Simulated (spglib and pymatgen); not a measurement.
Space group I4/mmm (No. 139); a = b = 5.248 Å, c = 10.465 Å, α = β = γ = 90.00°

```
atom  site  symmetry       x       y       z
----  ----  --------  ------  ------  ------
La      4d      -4m2  0.0000  0.5000  0.2500
La      2b     4/mmm  0.0000  0.0000  0.5000
Tb      2a     4/mmm  0.0000  0.0000  0.0000
```

In the conventional cell, repeated periodically, the Tb atom at (0.0000, 0.0000, 0.0000) of the first cell is replaced by Sc; no atom relaxes.

Question: Which space group has the crystal after this change?

Answer: Tetragonal, point group 4/mmm (order 16, from 16), Pearson symbol tP8. (No energy is implied.) Sites in one of the equivalent settings:

Space group P4/mmm (No. 123); a = 5.248 Å, b = 5.248 Å, c = 10.465 Å, α = 90.00°, β = 90.00°, γ = 90.00°

| atom | site | symmetry | x | y | z |
|---|---|---|---|---|---|
| La | 4i | 2mm. | 0.0000 | 0.5000 | 0.2500 |
| La | 1c | 4/mmm | 0.5000 | 0.5000 | 0.0000 |
| Sc | 1a | 4/mmm | 0.0000 | 0.0000 | 0.0000 |
| La | 1b | 4/mmm | 0.0000 | 0.0000 | 0.5000 |
| Tb | 1d | 4/mmm | 0.5000 | 0.5000 | 0.5000 |

Structure: Materials Project mp-1185152, relaxed with DFT. Analysis: spglib and pymatgen, 0.01 Å.
